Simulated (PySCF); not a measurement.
Gas-phase reaction: 2 AlH + N2H2 + 3 Cl2 + 2 H → 2 AlCl3.NH3

Energies from PySCF, thermal terms from the rigid-rotor harmonic-oscillator model, ideal gas at 1 bar. † marks an energy on the PBE0/def2-TZVP geometry and frequencies; other levels use their own. Open shells (unrestricted): H (multiplicity 2); the rest are closed-shell singlets. Adducts (AlCl3.NH3) have no counterpoise correction, and HF, PBE, BLYP, B3LYP and PBE0 lack dispersion.

PBE/def2-SVP gives ΔH°(298 K) = -2655 kJ.

**Question.** What do HF/def2-TZVP†, PBE0/def2-TZVP, LDA/def2-TZVP† give?

**Answer.** HF/def2-TZVP†: -2606 kJ; PBE0/def2-TZVP: -2667 kJ; LDA/def2-TZVP†: -2766 kJ. For scale, ΔH°(298 K) is -2655 kJ at this level, -2690 kJ at ωB97M-V/def2-TZVP†, and runs from -2812 to -2475 kJ over the 19 levels computed († marks an energy on the PBE0/def2-TZVP geometry).
